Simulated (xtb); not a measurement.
H2Cl2NTi (SMILES [NH2][Ti]([Cl])[Cl]), doublet, from a rough starting geometry (GFN-xTB shapes and energies of metal compounds can be far from the true ones) (the multiplicity is a formal guess); xtb with GFN2-xTB.

xtb was given this input:
```
$ xtb mol.xyz --gfn 2 --uhf 1 --opt vtight --json

# file mol.xyz
6

Ti    -0.58627760     0.21410602    -0.41014190
Cl    -1.96251104    -1.20418994    -1.02381311
Cl    -0.89370433     2.22853258    -1.07402250
N      0.91136142    -0.22311971     0.67266337
H      1.54301570     0.36439923     1.00284538
H      1.00464010    -1.17545936     0.97971280
```

The log (banner, timings and long lists left out):

```
   ID    Z sym.   atoms
    1   22 Ti     1
    2   17 Cl     2, 3
    3    7 N      4
    4    1 H      5, 6

           -------------------------------------------------
          |                Calculation Setup                |
           -------------------------------------------------

           -------------------------------------------------
          |                 G F N 2 - x T B                 |
           -------------------------------------------------

          ...................................................
          :                      SETUP                      :
          :.................................................:
          :  # basis functions                  36          :
          :  # atomic orbitals                  33          :
          :  # shells                           13          :
          :  # electrons                        25          :
          :  max. iterations                   250          :
          :  Hamiltonian                  GFN2-xTB          :
          :  restarted?                      false          :
          :  GBSA solvation                  false          :
          :  PC potential                    false          :
          :  electronic temp.          300.0000000     K    :
          :  accuracy                    1.0000000          :
          :  -> integral cutoff          0.2500000E+02      :
          :  -> integral neglect         0.1000000E-07      :
          :  -> SCF convergence          0.1000000E-05 Eh   :
          :  -> wf. convergence          0.1000000E-03 e    :
          :  Broyden damping             0.4000000          :
          :  net charge                          0          :
          :  unpaired electrons                  1          :
          ...................................................

 iter      E             dE          RMSdq      gap      omega  full diag
   1    -13.8665018 -0.138665E+02  0.162E+01    0.53       0.0  T
   2    -14.6239573 -0.757456E+00  0.135E+01    0.48       1.0  T
   3    -14.7288352 -0.104878E+00  0.808E+00    0.57       1.0  T
   4    -14.7783465 -0.495113E-01  0.456E+00    0.63       1.0  T
   5    -14.7896476 -0.113011E-01  0.323E+00    0.65       1.0  T
   6    -14.7900125 -0.364897E-03  0.283E+00    0.67       1.0  T
   7    -14.8008544 -0.108419E-01  0.128E+00    0.67       1.0  T
   8    -14.8033286 -0.247423E-02  0.406E-01    0.67       1.0  T
[...]
 * total energy  :   -14.7127290 Eh     change       -0.1076366E-09 Eh
 * total energy  :   -14.7230348 Eh     change       -0.1030588E-01 Eh
 * total energy  :   -14.7241172 Eh     change       -0.1082359E-02 Eh
 * total energy  :   -14.7243590 Eh     change       -0.2417530E-03 Eh
 * total energy  :   -14.7244164 Eh     change       -0.5747419E-04 Eh
 * total energy  :   -14.7244376 Eh     change       -0.2113069E-04 Eh
 * total energy  :   -14.7244401 Eh     change       -0.2536215E-05 Eh
 * total energy  :   -14.7244423 Eh     change       -0.2176724E-05 Eh
 * total energy  :   -14.7244450 Eh     change       -0.2723102E-05 Eh
 * total energy  :   -14.7244459 Eh     change       -0.9201348E-06 Eh
 * total energy  :   -14.7244461 Eh     change       -0.1471055E-06 Eh
 * total energy  :   -14.7244461 Eh     change       -0.9567071E-08 Eh
   *** GEOMETRY OPTIMIZATION CONVERGED AFTER 12 ITERATIONS ***
         :: total energy             -14.724446077274 Eh    ::
[...]
      -------------------------------------------------------------
                  HL-Gap            0.0238366 Eh            0.6486 eV
             Fermi-level           -0.3400774 Eh           -9.2540 eV

     #   Z          covCN         q      C6AA      α(0)
     1  22 Ti       2.304     0.666   209.320    35.424
     2  17 Cl       0.760    -0.285   108.062    15.901
     3  17 Cl       0.760    -0.285   108.062    15.901
     4   7 N        2.495    -0.463    32.235     8.432
     5   1 H        0.863     0.183     1.194     1.712
     6   1 H        0.863     0.183     1.194     1.712

 Mol. C6AA /au·bohr⁶  :       1800.413302
 Mol. C8AA /au·bohr⁸  :     102635.584580
 Mol. α(0) /au        :         79.081279

Wiberg/Mayer (AO) data.
largest (>0.10) Wiberg bond orders for each atom

 ---------------------------------------------------------------------------
     #   Z sym  total        # sym  WBO       # sym  WBO       # sym  WBO
 ---------------------------------------------------------------------------
     1  22 Ti   3.626 --     4 N    1.244     3 Cl   1.136     2 Cl   1.135
     2  17 Cl   1.262 --     1 Ti   1.135
     3  17 Cl   1.262 --     1 Ti   1.136
     4   7 N    3.179 --     1 Ti   1.244     6 H    0.908     5 H    0.908
     5   1 H    0.966 --     4 N    0.908
     6   1 H    0.966 --     4 N    0.908
 ---------------------------------------------------------------------------

Topologies differ in total number of bonds
Writing topology from bond orders to xtbtopo.mol

molecular dipole:
                 x           y           z       tot (Debye)
 q only:        1.022      -0.332       0.766
   full:        1.000      -0.325       0.749       3.281
molecular quadrupole (traceless):
                xx          xy          yy          xz          yz          zz
 q only:        0.366      -1.217      -3.265      -2.678       0.971       2.899
  q+dip:        1.393      -2.006      -4.401      -1.067       0.447       3.008
   full:        1.066      -1.827      -4.234      -1.816       0.692       3.168

optimized geometry written to: xtbopt.xyz

           -------------------------------------------------
          | TOTAL ENERGY              -14.724446077274 Eh   |
          | GRADIENT NORM               0.000024798768 Eh/α |
          | HOMO-LUMO GAP               0.648626982097 eV   |
           -------------------------------------------------

normal termination of xtb
```
